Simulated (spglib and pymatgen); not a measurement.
## CsLiCrO4: a form to analyse

CsLiCrO$_{4}$: monoclinic, a = 5.7298 Å, b = 9.1390 Å, c = 11.3947 Å, α = 90.00°, β = 119.56°, γ = 90.00°.

Q: Compute d for (3 -1 -2) and (3 -1 3) and their interplanar angle.

A: d(3 -1 -2) = 1.841 Å, d(3 -1 3) = 1.245 Å, angle between normals 38.2°; both lie in the zone [-1 -3 0].

Q: Compute d for (0 -1 3) and (-1 3 0) and their interplanar angle.

A: d(0 -1 3) = 3.107 Å, d(-1 3 0) = 2.599 Å, angle between normals 122.1°; both lie in the zone [-9 -3 -1].

Q: Compute d for (-1 2 2) and (3 1 -1) and their interplanar angle.

A: d(-1 2 2) = 3.354 Å, d(3 1 -1) = 1.755 Å, angle between normals 106.2°; both lie in the zone [-4 5 -7].

Structure: Materials Project mp-561778, relaxed with DFT. By spglib and pymatgen, symprec 0.01 Å.
